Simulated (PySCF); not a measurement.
Gas-phase reaction: 6 GaH + 2 Cl2 → Ga2H6 + 4 GaCl

Energies from PySCF, thermal terms from the rigid-rotor harmonic-oscillator model, ideal gas at 1 bar. † marks an energy on the PBE0/def2-TZVP geometry and frequencies. CCSD(T) freezes the core. All species are closed-shell singlets. Ga: all electrons, no relativistic terms. GaH, Ga2H6: computed as isolated molecules; such fragments, hydroxides, amides, oligomers or adducts are transient or little studied in the gas. CCSD(T) isn't extrapolated to the basis-set limit; its ΔH°(298 K) is -1402.5 kJ in def2-SVP and -1408.1 kJ in def2-TZVPP. The harmonic model lacks anharmonicity and excited electronic states, which grow with temperature; levels with a mode under 35 cm⁻¹ are left out.

| level | ΔE electronic, kJ | ΔH°(298 K), kJ | ΔS°(298 K), J/K | ΔG°(2500 K), kJ |
|---|---|---|---|---|
| CCSD(T)/def2-SVP† | -1444 | -1403 | -386 | -467 |
| M06-2X/def2-TZVP† | -1448 | -1406 | -386 | -470 |
| PBE/def2-TZVP† | -1407 | -1365 | -386 | -430 |
| PBE0/def2-SVP† | -1502 | -1460 | -386 | -524 |
| r2SCAN/def2-TZVP† | -1511 | -1469 | -386 | -533 |
| LDA/def2-TZVP† | -1538 | -1496 | -386 | -561 |
ΔH° is lowest at LDA/def2-TZVP† and highest at PBE/def2-TZVP†. No reference value is set beside these.
